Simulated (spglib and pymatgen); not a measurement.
Space group Pmc2₁ (No. 26); a = 3.5987 Å, b = 6.9047 Å, c = 6.1165 Å, α = 90.00°, β = 90.00°, γ = 90.00°

```
atom  site  symmetry       x       y       z
----  ----  --------  ------  ------  ------
Mn      2a       m..  0.0000  0.1839  0.1407
Mn      2b       m..  0.5000  0.0813  0.4744
Mn      2a       m..  0.0000  0.5791  0.0290
Ni      2b       m..  0.5000  0.6844  0.3576
P       2b       m..  0.5000  0.3776  0.2356
P       2a       m..  0.0000  0.1285  0.7627
```

Q: Expand the sites to the full conventional cell.

A: 12 atoms, in fractional coordinates:

| atom | x | y | z |
|---|---|---|---|
| Mn | 0.0000 | 0.1839 | 0.1407 |
| Mn | 0.0000 | 0.8161 | 0.6407 |
| Mn | 0.5000 | 0.0813 | 0.4744 |
| Mn | 0.5000 | 0.9187 | 0.9744 |
| Mn | 0.0000 | 0.4209 | 0.5290 |
| Mn | 0.0000 | 0.5791 | 0.0290 |
| Ni | 0.5000 | 0.3156 | 0.8576 |
| Ni | 0.5000 | 0.6844 | 0.3576 |
| P | 0.5000 | 0.3776 | 0.2356 |
| P | 0.5000 | 0.6224 | 0.7356 |
| P | 0.0000 | 0.1285 | 0.7627 |
| P | 0.0000 | 0.8715 | 0.2627 |

The structure is the DFT-relaxed one (GGA, GGA+U or r2SCAN) of Materials Project entry mp-1221804. (spglib and pymatgen; tolerance 0.01 Å.)
